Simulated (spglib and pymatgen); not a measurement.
# NbHg₃F₆: one structure

A powder of NbHg3F6 is trigonal.

Simulated powder pattern, Cu Kα, λ = 1.54184 Å (kinematic, ideal powder, no thermal factors, no anomalous dispersion; the 18 strongest lines at most, above 1 %, up to 2θ = 90°):

| 2θ (°) | I/Imax (%) |
|---|---|
| 11.77 | 100 |
| 23.27 | 8.3 |
| 23.67 | 50 |
| 35.01 | 54 |
| 35.84 | 16 |
| 37.06 | 68 |
| 42.70 | 80 |
| 50.97 | 20 |
| 61.15 | 29 |
| 62.79 | 15 |
| 64.14 | 10 |
| 68.09 | 18 |
| 72.96 | 8.9 |
| 74.46 | 11 |
| 75.21 | 8.7 |
| 78.92 | 13 |
| 83.07 | 9.7 |
| 86.46 | 9.6 |

Task: Assign Miller indices and find the cell.

Result: Centring P, a = 5.127 Å, b = 5.127 Å, c = 7.516 Å, α = 90.00°, β = 90.00°, γ = 120.00°. Lines: 11.77° (0001), 23.27° (1 0 -1 1), 23.67° (0002), 35.01° (1 1 -2 0), 35.84° (0003), 37.06° (1 1 -2 1)+(2 -1 -1 1), 42.70° (2 -1 -1 2)+(1 1 -2 2), 50.97° (1 1 -2 3)+(2 -1 -1 3), 61.15° (1 1 -2 4)+(2 -1 -1 4), 62.79° (3 0 -3 0), 64.14° (3 0 -3 1), 68.09° (3 0 -3 2), 72.96° (2 -1 -1 5)+(1 1 -2 5), 74.46° (3 0 -3 3), 75.21° (4 -2 -2 1)+(2 2 -4 1), 78.92° (2 2 -4 2)+(4 -2 -2 2), 83.07° (3 0 -3 4), 86.46° (1 1 -2 6)+(2 -1 -1 6). The structure behind the pattern has space group P-31m (No. 162); the lines alone need not fix it.

Coordinates from mp-28357 of the Materials Project (computed, not measured). Worked out with spglib and pymatgen to 0.01 Å.
